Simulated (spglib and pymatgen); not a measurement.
# MnAu in P4/mmm

Space group P4/mmm (No. 123); a = b = 3.1887 Å, c = 3.3099 Å, α = β = γ = 90.00°

```json
[
 {"atom": "Mn", "site": "1d", "symmetry": "4/mmm", "x": "0.5000", "y": "0.5000", "z": "0.5000"},
 {"atom": "Au", "site": "1a", "symmetry": "4/mmm", "x": "0.0000", "y": "0.0000", "z": "0.0000"}
]
```

Question: Do the factor-group analysis of the Γ-point phonons.

Answer: Point group 4/mmm, 2 atoms in the primitive cell, 6 modes. Γ = 2A2u + 2Eu. Acoustic: A2u + Eu. IR active: A2u + Eu. Raman active: none. Silent: none. (Labels as in phonopy's character tables, standard setting.)

Structure: Materials Project mp-12675, relaxed with DFT. (spglib and pymatgen; tolerance 0.01 Å.)
